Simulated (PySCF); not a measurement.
Gas-phase reaction: 3 ZrO2 + 3 Cl2 = 3 ZrOCl2 + O3

Energies from PySCF, thermal terms from the rigid-rotor harmonic-oscillator model, ideal gas at 1 bar. † marks an energy on the PBE0/def2-TZVP geometry and frequencies; other levels use their own. All species are closed-shell singlets. Zr: scalar-relativistic def2 core potential, no spin-orbit coupling. ZrOCl2: computed as isolated molecules; such fragments, hydroxides, amides, oligomers or adducts are transient or little studied in the gas. Strong static correlation: O3.

PBE0/def2-TZVP gives ΔH°(298 K) = -858 kJ.

Task: What do LDA/def2-TZVP†, M06-2X/def2-TZVP†, PBE0/def2-SVP† give?

Result: LDA/def2-TZVP†: -846 kJ; M06-2X/def2-TZVP†: -855 kJ; PBE0/def2-SVP†: -976 kJ. For scale, ΔH°(298 K) is -858 kJ at this level, -878 kJ at ωB97M-V/def2-TZVP†, and runs from -1203 to -777 kJ over the 18 levels computed († marks an energy on the PBE0/def2-TZVP geometry).
